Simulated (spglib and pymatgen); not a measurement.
Na2NbF6 in P4₂/mnm

Space group P4₂/mnm (No. 136); a = b = 4.989 Å, c = 10.259 Å, α = β = γ = 90.00°

```json
[
 {"atom": "Na", "site": "4e", "symmetry": "2.mm", "x": "0.0000", "y": "0.0000", "z": "0.3325"},
 {"atom": "Nb", "site": "2a", "symmetry": "m.mm", "x": "0.0000", "y": "0.0000", "z": "0.0000"},
 {"atom": "F", "site": "8j", "symmetry": "..m", "x": "0.3124", "y": "0.3124", "z": "0.3498"},
 {"atom": "F", "site": "4f", "symmetry": "m.2m", "x": "0.2787", "y": "0.2787", "z": "0.0000"}
]
```

Do the factor-group analysis of the Γ-point phonons.

Point group 4/mmm, 18 atoms in the primitive cell, 54 modes. Γ = 4A1g + 2A2g + 2B1g + 4B2g + 6Eg + A1u + 5A2u + 5B1u + B2u + 9Eu. Acoustic: A2u + Eu. IR active: 4A2u + 8Eu. Raman active: 4A1g + 2B1g + 4B2g + 6Eg. Silent: 2A2g + A1u + 5B1u + B2u. (Labels as in phonopy's character tables, standard setting.)

Coordinates from mp-9753 of the Materials Project (computed, not measured). Analysis: spglib and pymatgen, 0.01 Å.
